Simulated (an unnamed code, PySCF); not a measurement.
The pair A = PH3 (SMILES P) (first 4 atoms), B = CH4S (SMILES CS); geometry from B3LYP-D3(BJ)/def2-TZVP.
(charge 0, multiplicity 1):
```xyz
10

P      0.2124    -1.0143     1.2022
H     -0.9916    -0.3069     0.9560
H      1.0074     0.1596     1.2062
H      0.4452    -1.2815    -0.1706
C     -0.5724     0.4047     4.5603
S      0.5212    -0.9003     5.2091
H     -1.4970    -0.0145     4.1689
H     -0.8106     1.0521     5.4026
H     -0.0741     0.9977     3.7956
H      0.6342    -1.5915     4.0621
```

Cores are frozen in the correlated methods. CBS(a, b) extrapolates the correlation energy as X⁻³ and adds the Hartree–Fock energy of set b. MP2 and its Hartree–Fock in aug-cc-pV(T+d)Z are density fitted.

Run with the unnamed code (Gaussian basis) for Hartree–Fock, density functionals and correlated methods; PySCF for the dispersion terms.

The monomers are drawn apart, rigid, along the line of their centres of mass. Counterpoise-corrected interaction energies (kcal/mol):

| level | R = 5.030 Å | R = 6.210 Å |
|---|---|---|
| PBE/def2-TZVPPD | -0.3556 | -0.0880 |
| PBE-D3(BJ)/def2-TZVPPD | -0.7725 | -0.2077 |
| wB97M-V/def2-TZVPPD | -0.5576 | -0.1686 |
| MP2/CBS(aug-cc-pV(D+d)Z, aug-cc-pV(T+d)Z) + ΔCCSD(T)/aug-cc-pV(D+d)Z | -0.5976 | -0.1717 |

Problem. R is the distance of the centres of mass. Find the local exponent m of E ∝ R⁻ᵐ between the two points.

Solution. 
m = ln(E₁/E₂)/ln(R₂/R₁): PBE/def2-TZVPPD 6.6; PBE-D3(BJ)/def2-TZVPPD 6.2; wB97M-V/def2-TZVPPD 5.7; MP2/CBS(aug-cc-pV(D+d)Z, aug-cc-pV(T+d)Z) + ΔCCSD(T)/aug-cc-pV(D+d)Z 5.9. For scale, two fixed dipoles give m = 3, dipole and quadrupole 4, quadrupoles 5, and dispersion or dipole-induced dipole 6 at long range; at these distances several terms mix, and what is left of overlap and damping shifts m, so it need not match one of them.

The unnamed code is a first-principles code.
